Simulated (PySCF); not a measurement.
Si(H)2(vinyl)2 (C4H8Si), SMILES C=C[SiH2]C=C.

Coordinates come from a ωB97X-D3(BJ)/def2-SVP optimisation. One conformer was computed; it need not be the lowest.

Two levels are set side by side: TDA-PBE/def2-SVPD (PySCF) and TDA-PBE0/def2-SVPD (PySCF). Vertical, same geometry. The lowest singlet is HOMO→LUMO 61 %, HOMO−1→LUMO+1 38 % with PBE and HOMO→LUMO 57 %, HOMO−1→LUMO+1 22 %, HOMO−2→LUMO 17 % with the other functional; states are paired by order. Differences are taken from unrounded values.

| quantity | TDA-PBE0 |
|---|---|
| lowest singlet excitation (eV) | 6.19 |
| lowest triplet excitation (TDA) (eV) | 4.15 |
| first bright state (f over 0.05) (eV) | 6.19 |
| its oscillator strength | 0.08 |

Task: What does TDA-PBE give, and how far is it from TDA-PBE0? (An estimate is asked for; the answer gives what the named calculation found.)

Result: 
| quantity | TDA-PBE | TDA-PBE minus TDA-PBE0 |
|---|---|---|
| lowest singlet excitation (eV) | 5.35 | -0.83 |
| lowest triplet excitation (TDA) (eV) | 4.25 | 0.10 |
| first bright state (f over 0.05) (eV) | 6.49 | 0.30 |
| its oscillator strength | 0.08 | 0.00 |

Functionals without exact exchange tend to place singlet excitations lower, as here. Differences between two approximate levels are no errors against the true value.

Rough cost on one machine, each run with all the roots and properties that it gave: TDA-PBE0 against TDA-PBE about 2 times.
